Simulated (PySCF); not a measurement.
Gas-phase reaction: 2 SiF3NH2 → 2 N + 3 F + SiF3 + SiH4

Computed with PySCF and rigid-rotor harmonic-oscillator thermochemistry at 1 bar. † marks an energy on the PBE0/def2-TZVP geometry and frequencies; other levels use their own. CCSD(T) freezes the core. 6-31G* has spherical d functions here. Open shells (unrestricted): N (multiplicity 4), F (multiplicity 2, electronic degeneracy 6), SiF3 (multiplicity 2); the rest are closed-shell singlets. Spin-orbit splitting is ignored; it lowers the true energy and changes the entropy of F. SiF3NH2: computed as isolated molecules; such fragments, hydroxides, amides, oligomers or adducts are transient or little studied in the gas. CCSD(T) isn't extrapolated to the basis-set limit; its ΔH°(298 K) is 2518.8 kJ in def2-SVP and 2728.0 kJ in def2-TZVPP. The harmonic model lacks anharmonicity and excited electronic states, which grow with temperature; levels with a mode under 35 cm⁻¹ are left out. Internal rotation in SiF3NH2 is treated as a harmonic vibration of one conformer, which makes the entropy rough.

```json
[
 {"level": "CCSD(T)/def2-SVP†", "ΔE electronic, kJ": "2584", "ΔH°(298 K), kJ": "2519", "ΔS°(298 K), J/K": "622", "ΔG°(1400 K), kJ": "1640"},
 {"level": "HF/6-31G*", "ΔE electronic, kJ": "1865", "ΔH°(298 K), kJ": "1797", "ΔS°(298 K), J/K": "621", "ΔG°(1400 K), kJ": "919"},
 {"level": "M06-2X/def2-TZVP†", "ΔE electronic, kJ": "2908", "ΔH°(298 K), kJ": "2843", "ΔS°(298 K), J/K": "622", "ΔG°(1400 K), kJ": "1964"},
 {"level": "PBE0/def2-QZVP†", "ΔE electronic, kJ": "2859", "ΔH°(298 K), kJ": "2794", "ΔS°(298 K), J/K": "622", "ΔG°(1400 K), kJ": "1916"},
 {"level": "r2SCAN/def2-TZVP†", "ΔE electronic, kJ": "2853", "ΔH°(298 K), kJ": "2788", "ΔS°(298 K), J/K": "622", "ΔG°(1400 K), kJ": "1909"},
 {"level": "ωB97M-V/def2-TZVP†", "ΔE electronic, kJ": "2899", "ΔH°(298 K), kJ": "2834", "ΔS°(298 K), J/K": "622", "ΔG°(1400 K), kJ": "1956"}
]
```
ΔH° is lowest at HF/6-31G* and highest at M06-2X/def2-TZVP†. No reference value is set beside these.
